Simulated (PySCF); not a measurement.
Gas-phase reaction: 2 InF + 6 Cl ⇌ 2 InCl3 + F2

Method: PySCF energies (xtb for GFN2) plus ideal-gas RRHO corrections (1 bar). † marks an energy on the PBE0/def2-TZVP geometry and frequencies; other levels use their own. MP2 and CCSD(T) freeze the core. Open shells (unrestricted): Cl (multiplicity 2); the rest are closed-shell singlets. GFN2 has no spin-polarisation term. Spin-orbit splitting is ignored; it lowers the true energy and changes the entropy of Cl. In: scalar-relativistic def2 core potential, no spin-orbit coupling. MP2 isn't extrapolated to the basis-set limit. CCSD(T) isn't extrapolated to the basis-set limit.

```csv
level,"ΔH°(298 K), kJ"
CCSD(T)/def2-TZVPP†,?
GFN2-xTB,?
M06-2X/def2-TZVP†,?
MP2/def2-SVP†,-1011
MP2/def2-TZVPP†,-1067
PBE/def2-TZVP†,-1077
r2SCAN/def2-TZVP†,-1089
ωB97M-V/def2-TZVP†,?
ωB97X-V/def2-TZVP†,-1084
```

Question: What belongs in the gaps?

Answer: 
- CCSD(T)/def2-TZVPP†, ΔH°(298 K), kJ: -1007
- GFN2-xTB, ΔH°(298 K), kJ: -915
- M06-2X/def2-TZVP†, ΔH°(298 K), kJ: -1087
- ωB97M-V/def2-TZVP†, ΔH°(298 K), kJ: -1086
